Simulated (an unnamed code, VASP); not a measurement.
# Cross-check of Ti2SiCl2 between VASP and the unnamed code

Wanted: the spread between two codes on one cell, functional and k mesh. Of the first pair: The structure shown is the start of the unnamed-code relaxation below; VASP solves that cell, so the two are compared at the walk's first step.

Calculated with the unnamed code; plane waves, with VASP 6.6.1 beside it; PBE.

### 1. Starting point

The cell holds 5 atoms: 2 Ti, 2 Cl and 1 Si. Its edges and angles: a = 3.404 Å, b = 3.404 Å, c = 35.482 Å, α = 90.0°, β = 90.0°, γ = 120.0°. Vacuum lies along c. The height across the vacuum is the one that the program set for its solve, not the one typed.

### 2. The unnamed code: relaxation, PBE

The unnamed code runs on its default PAW (the set named soft_2) files.

The two programs are compared at the cell with which this relaxation starts, whose forces are those of its first step.

input.yaml reads:

```yaml
crystal:
  lattice:
    - [3.40356981, 0.0, 0.0]
    - [-1.7017849, 2.94757792, 0.0]
    - [0.0, 0.0, 21.54955126]
  atoms:
    - { symbol: Ti, position: [0.0, 0.0, 0.55313472] }
    - { symbol: Ti, position: [0.66666667, 0.33333333, 0.44686528] }
    - { symbol: Cl, position: [0.0, 0.0, 0.3644774] }
    - { symbol: Cl, position: [0.66666667, 0.33333333, 0.6355226] }
    - { symbol: Si, position: [0.33333333, 0.66666667, 0.5] }
  periodic: [true, true, false]
kpoints:
  mp_grid: { grid: [9, 9, 1] }
scf:
  occupations: { method: fermi_dirac, width: 0.05 }
hamiltonian:
  xc: pbe
  pseudopotentials: { kind: paw }
output:
  forces: true
  stress: true
relax:
  f_tol: 0.02
  max_steps: 50
  cell: {}
```

Started as:

```console
dft run input.yaml --threads 4 --pin off --max-ram 8192MiB --backend cpu --events-out ev --progress --plain --runs-dir out
```

Numbers of over 12 decimals in the logs are rounded to 6 here.

The program printed:

```text
Warning: crystal.periodic: the lattice vector that does not repeat stood 0.000° off the slab's normal, 21.550 Å along it as the deck builds it. The run solves the slab on a vector along the normal, 35.482 Å long, with every atom where it was (on the deck's vector they left 15.71 Å outside them, and the widest stretch free of ions among them is 1.78 Å). A fractional position that the run reports is one of the run's ce [...]
crystal.periodic: the lattice vector that does not repeat stood 0.000° off the slab's normal, 21.550 Å along it as the deck builds it. The run solves the slab on a vector along the normal, 35.482 Å long, with every atom where it was (on the deck's vector they left 15.71 Å outside them, and the widest stretch free of ions among them is 1.78 Å). A fractional position that the run reports is one of the run's cell, which [...]
Engine: dft, x86_64-unknown-linux-gnu
Pseudopotentials: kind: paw
Pseudopotential: Ti, paw, valence charge 12, recommended cutoff 420 eV (normal), Ti.paw
Pseudopotential: Cl, paw, valence charge 7, recommended cutoff 420 eV (normal), Cl.paw
Pseudopotential: Si, paw, valence charge 4, recommended cutoff 420 eV (normal), Si.paw
Functional definition: PBE
  parameter kappa = 0.804
  parameter beta = 0.066725
  exchange = pbe_x(kappa = kappa, mu = beta*pi^2/3)
  correlation = pbe_c(beta = beta)
Crystal: 5 atoms, lattice volume = 355.964 Å³
Basis set: ecut = 420 eV, 6995 PW (Γ), exchange–correlation on 48×48×480 points (8 copies of the dense FFT grid, shifted against one another)
Bands: 26, of which v1, the nominal top of the filled ones, is band 21 counted from 1 (20 counted from 0)
Symmetry: 12 space group operations
Space group: P-3m1 (ITA 164), of the structure as read, at distance tolerance 7.1e-5 Å
k-points: 12 of 81
Non-local potential: Ti, projectors of the file, l = 0: 3, l = 1: 2, l = 2: 3, l = 3: 1
Non-local potential: Cl, projectors of the file, l = 0: 2, l = 1: 2, l = 2: 2
Non-local potential: Si, projectors of the file, l = 0: 2, l = 1: 2, l = 2: 2
PAW form: soft (Blöchl's): semilocal exchange-correlation on the pseudo side does not see the compensation charge
PAW one-centre angular grid: Ti, 590 points (default); XC on 64 Gauss nodes
PAW one-centre angular grid: Cl, 110 points (default); XC on 64 Gauss nodes
PAW one-centre angular grid: Si, 110 points (default); XC on 64 Gauss nodes
Initial density: superposition of atomic densities (neutral atoms: chi_scale 0, normalization atom), corrected by the library's trained network
Initial wavefunctions: pseudopotential atomic-orbital guess
[...]
iter 1 solved again at ethr=2.30e-4 eV; its pass at ethr=3.10e-3 eV (dr2=9.66e-2 eV) is discarded
SCF iter   1: F=—  HF=-7799.475021 eV  |F-HF|=—  |Δ(HF+E_count)|=         —  Δρ=2.67e-3  dr2=9.34e-2  ethr=2.30e-4  ⟨swp⟩=2.0  Hψ=2475  notcnv=0
preconditioner: auto → LDOS  [metal: Δε(μ)=0.065 eV  Ē_g=7.300 eV  σ=0.050 eV  W_gap=0.30  n_scr=20 (ndim 8)  ℏωp=9.8 eV  f_vac=0.736  D(μ)=3.35/eV (n_scr^D=14)  β→1.0]
SCF iter   2: F=—  HF=-7799.458704 eV  |F-HF|=—  |Δ(HF+E_count)|=   1.63e-2  Δρ=1.14e-3  dr2=5.41e-3  ethr=2.22e-4  ⟨swp⟩=2.3  Hψ=512  notcnv=0
SCF iter   3: F=—  HF=-7799.458320 eV  |F-HF|=—  |Δ(HF+E_count)|=   3.84e-4  Δρ=5.59e-4  dr2=2.21e-3  ethr=1.29e-5  ⟨swp⟩=3.9  Hψ=889  notcnv=0
SCF iter   4: F=—  HF=-7799.457887 eV  |F-HF|=—  |Δ(HF+E_count)|=   4.33e-4  Δρ=1.62e-4  dr2=2.48e-4  ethr=5.26e-6  ⟨swp⟩=2.1  Hψ=421  notcnv=0
SCF iter   5: F=—  HF=-7799.457828 eV  |F-HF|=—  |Δ(HF+E_count)|=   5.86e-5  Δρ=5.63e-5  dr2=2.05e-5  ethr=5.90e-7  ⟨swp⟩=3.7  Hψ=694  notcnv=0
SCF iter   6: F=—  HF=-7799.457825 eV  |F-HF|=—  |Δ(HF+E_count)|=   2.86e-6  Δρ=1.57e-5  dr2=8.21e-7  ethr=4.88e-8  ⟨swp⟩=3.2  Hψ=610  notcnv=0
SCF iter   7: F=-7799.457827 eV  HF=-7799.457827 eV  |F-HF|=1.99e-7  |Δ(HF+E_count)|=   1.53e-6  Δρ=3.98e-6  dr2=4.87e-8  ethr=1.19e-9  ⟨swp⟩=6.8  Hψ=1423  notcnv=0
SCF 3 converged in 7 iterations: F = -7799.457827 eV  dr2 = 4.87e-8
relax step   3: F+E_penalty+E_count = -7799.45782694 eV  Δ(F+E_penalty+E_count) = -1.393e-1 eV  max|allowed force component| = 3.146e-1 eV/Å  Δτ_max = 0.0733 Å  P = +2.399 N/m  Ω = 371.644 Å³  energy of the carried Pulay correction = -3.657e-4 eV  fix = [c, alpha, beta]  reactions: c +0.000 N/m  (7 SCF iters, dr2 threshold 5.00e-7 eV, accepted)
[...]
relax step   4: F+E_penalty+E_count = -7799.48163062 eV  Δ(F+E_penalty+E_count) = -2.380e-2 eV  max|allowed force component| = 3.124e-2 eV/Å  Δτ_max = 0.0154 Å  P = +0.270 N/m  Ω = 381.152 Å³  energy of the carried Pulay correction = -5.800e-4 eV  fix = [c, alpha, beta]  reactions: c +0.000 N/m  (6 SCF iters, dr2 threshold 5.00e-7 eV, accepted)
[...]
relax step   5: F+E_penalty+E_count = -7799.48195677 eV  Δ(F+E_penalty+E_count) = -3.261e-4 eV  max|allowed force component| = 1.517e-3 eV/Å  Δτ_max = 0.0046 Å  P = +0.008 N/m  Ω = 382.005 Å³  energy of the carried Pulay correction = -5.989e-4 eV  fix = [c, alpha, beta]  reactions: c +0.000 N/m  (5 SCF iters, dr2 threshold 7.26e-8 eV, accepted)
[...]
relax step   6: F+E_penalty+E_count = -7799.48271642 eV  Δ(F+E_penalty+E_count) = -7.597e-4 eV  max|allowed force component| = 1.715e-3 eV/Å  Δτ_max = 0.0000 Å  P = +0.022 N/m  Ω = 382.005 Å³  fix = [c, alpha, beta]  reactions: c +0.000 N/m  stress off target by 2.23e-2 N/m on what of the cell is left free  SCF on the basis re-selected at this cell (its energy is not comparable with the rows above)  (6 SCF iters)
basis re-selected at this cell: Δ(F+E_penalty+E_count) = -7.597e-4 eV, ΔP = +0.015 N/m vs the last step (what re-selecting the basis moved, of the pressure what is left beyond the Pulay correction that the steps carried, after the strain that the cell walked since its last selection, with what the two solves' SCF thresholds leave and, on support functions, any second-order correction that the steps lacked; it is no m [...]
SCF converged after 6 iterations
Free energy (F): -7799.482716 eV
Harris-Foulkes:  -7799.482716 eV  (|F-HF|=1.11e-9)
Internal energy: -7799.457471 eV  (E = F + TS)
E sigma→0 (E₀):  -7799.470094 eV
Entropy (-TS):   -0.025245 eV (-5.049 meV/atom)
Fermi energy:    -4.490345 eV
--- Per-component energies (eV) ---
  E_band       = -985.928410
  E_kinetic    = 908.317800
  E_local      = -98558.661695  (includes V_loc(G=0)·N_el)
  E_nonlocal   = 101.270582
  E_hartree    = 48718.650953
  E_xc         = -465.534556
  E_vxc        = -536.240297  (∫ρ·V_xc dr)
  E_paw        = -3926.746353  (= ΣΔE_a)
  E_vpaw       = -337.916733  (= ΣTr[D̂ρ^β])
  E_aug_tail   = 0.000412  (compensation charges beyond the density's cutoff)
  E_ewald      = 45423.245386
  E_smearing   = -0.025245  (= −TS)
  E_closure    = 0.000000  (closes the sum)
  Σ components = -7799.482716   (vs F -7799.482716, Δ=0.00e0)
--- Forces (eV/Å), atoms counted from 1 ---
  atom   1  Ti     0.00000000    -0.00000000     0.00049515
  atom   2  Ti    -0.00000000     0.00000000    -0.00049515
  atom   3  Cl     0.00000000    -0.00000000     0.00171499
  atom   4  Cl    -0.00000000     0.00000000    -0.00171499
  atom   5  Si     0.00000000     0.00000000     0.00000000
  max |Σ_I F_I| component: 3.70e-17 eV/Å
--- 2D stress c σ (N/m, compression-positive) ---
        0.022289      -0.000000      -0.000000
       -0.000000       0.022289      -0.000000
       -0.000000      -0.000000       0.000000
  P = ½ c Tr σ = 0.0223 N/m
--- Relaxed structure (5 steps of the walk, 5 accepted, 1 SCFs on fresh bases) ---
  F+E_penalty+E_count = -7799.48271642 eV   max|allowed force component| = 1.715e-3 eV/Å   (the final SCF, on the basis selected at the relaxed cell)
  cell:  # Å, volume = 382.0054 Å³
    - [3.525872, -2.990482878896468e-9, 0]
    - [-1.762936, 3.053495, 0]
    - [0, 0, 35.481805]
  atoms:
    - { symbol: Ti, position: [2.368475771316787e-17, 2.2204460616580226e-17, 0.343229] }
    - { symbol: Ti, position: [0.666667, 0.333333, 0.264112] }
    - { symbol: Cl, position: [2.3684757707638264e-17, 2.220446061658022e-17, 0.220200] }
    - { symbol: Cl, position: [0.666667, 0.333333, 0.387141] }
    - { symbol: Si, position: [0.333333, 0.666667, 0.303670] }
```

Run time: 4.7 s. Hardware: 4 threads of AMD EPYC 9R45 (Zen 5), shared host; peak memory 0.77 GiB.

### 3. VASP: single point, PBE, start cell, pair 1

The same cell, functional, mesh and smearing now go to VASP, with its own data sets.

Lines of VASP's logs that name or quote its potential files are left out.

INCAR reads:

```
SYSTEM = Ti2SiCl2
PREC = Accurate
ENCUT = 400
EDIFF = 1E-06
NELM = 120
ISMEAR = -1
SIGMA = 0.05
LREAL = .FALSE.
ALGO = Normal
GGA = PE
NBANDS = 27
LASPH = .TRUE.
LORBIT = 11
LWAVE = .FALSE.
LCHARG = .FALSE.
ISIF = 2
LDIPOL = .TRUE.
IDIPOL = 3
DIPOL = 0.5 0.5 0.304
LVHAR = .TRUE.
GGA_COMPAT = .FALSE.
NELMDL = -8
KPAR = 2
```

POSCAR reads:

```
Ti2SiCl2
1.0
    3.4035700000      0.0000000000      0.0000000000
   -1.7017850000      2.9475780000      0.0000000000
    0.0000000000      0.0000000000     35.4818050000
Ti Cl Si
2 2 1
Direct
    1.0000000000      0.0000000000      0.3359413508
    0.6666666666      0.3333333334      0.2713995666
    1.0000000000      0.0000000000      0.2213620333
    0.6666666666      0.3333333334      0.3859788841
    0.3333333333      0.6666666667      0.3036704587
```

KPOINTS reads:

```
Automatic mesh
0
Gamma
9 9 1
0 0 0
```

The projector-augmented-wave data sets are Ti_sv, Cl and Si (PBE family, release 64).

Started as:

```console
mpirun -np 2 vasp_std
```

The program printed:

```text
[banner, memory and clock lines left out]
running    2 mpi-ranks, on    1 nodes
 distrk:  each k-point on    1 cores,    2 groups
 distr:  one band on    1 cores,    1 groups

 POSCAR found type information on POSCAR TiClSi
 POSCAR found :  3 types and       5 ions
 LDA part: xc-table for (Slater+PW92), standard interpolation
 POSCAR, INCAR and KPOINTS ok, starting setup
 FFT: planning ... GRIDC
 FFT: planning ... GRID_SOFT
 FFT: planning ... GRID
 WAVECAR not read
 entering main loop
       N       E                     dE             d eps       ncg     rms          rms(c)
DAV:   1     0.378141066315E+03    0.37814E+03   -0.18098E+04   840   0.106E+03
DAV:   2     0.213749353462E+02   -0.35677E+03   -0.35255E+03   838   0.325E+02
DAV:   3    -0.282771605538E+02   -0.49652E+02   -0.49071E+02   945   0.114E+02
DAV:   4    -0.337777697804E+02   -0.55006E+01   -0.54780E+01  1007   0.345E+01
DAV:   5    -0.342665929565E+02   -0.48882E+00   -0.48879E+00   943   0.691E+00
DAV:   6    -0.342707868541E+02   -0.41939E-02   -0.41938E-02   925   0.101E+00
DAV:   7    -0.342709021709E+02   -0.11532E-03   -0.11532E-03   954   0.155E-01
DAV:   8    -0.342709042893E+02   -0.21184E-05   -0.21188E-05   989   0.204E-02    0.203E+01
DAV:   9    -0.288459264883E+02    0.54250E+01   -0.33977E+01   816   0.449E+01    0.597E+00
DAV:  10    -0.286338036275E+02    0.21212E+00   -0.33852E+00   826   0.149E+01    0.373E+00
DAV:  11    -0.286172457168E+02    0.16558E-01   -0.54539E-01   947   0.504E+00    0.168E+00
DAV:  12    -0.286082125317E+02    0.90332E-02   -0.74199E-02   873   0.211E+00    0.699E-01
DAV:  13    -0.286056557631E+02    0.25568E-02   -0.12420E-02   966   0.848E-01    0.224E-01
DAV:  14    -0.286049865828E+02    0.66918E-03   -0.15057E-03   825   0.323E-01    0.122E-01
[...]
DAV:  19    -0.286053289662E+02   -0.96520E-04   -0.77167E-06   645   0.139E-02    0.135E-02
DAV:  20    -0.286053981657E+02   -0.69199E-04   -0.32137E-06   597   0.803E-03    0.232E-03
DAV:  21    -0.286054751664E+02   -0.77001E-04   -0.19697E-06   591   0.687E-03    0.360E-03
DAV:  22    -0.286055109481E+02   -0.35782E-04   -0.73758E-07   543   0.386E-03    0.190E-03
DAV:  23    -0.286055255231E+02   -0.14575E-04   -0.23770E-07   424   0.218E-03    0.709E-04
DAV:  24    -0.286055308656E+02   -0.53425E-05   -0.76954E-08   350   0.124E-03    0.273E-04
DAV:  25    -0.286055342389E+02   -0.33734E-05   -0.10533E-07   402   0.106E-03    0.178E-04
DAV:  26    -0.286055349390E+02   -0.70010E-06   -0.21879E-08   342   0.708E-04
   1 F= -.28605535E+02 E0= -.28594033E+02  d E =-.230046E-01
```

Hardware: 2 MPI ranks of Intel Xeon at 2.80GHz (Skylake/Cascade Lake), shared host.

(Continued in part 2 of 2.)

[Lines on the potential files, build, host, timing and source positions are cut from VASP's logs without a mark.]

[Logs are printed without paths, hosts, clocks, repeated set-up lines and the standing remarks that a program may print on its own settings, such as how far it seeks lower states.]

[Hosts, paths, dates, database ids (printed as entryN), source tags and the programs' standing remarks are cut or masked in the printed files.]

[VASP runs that did not converge can be left out without a line of their own.]
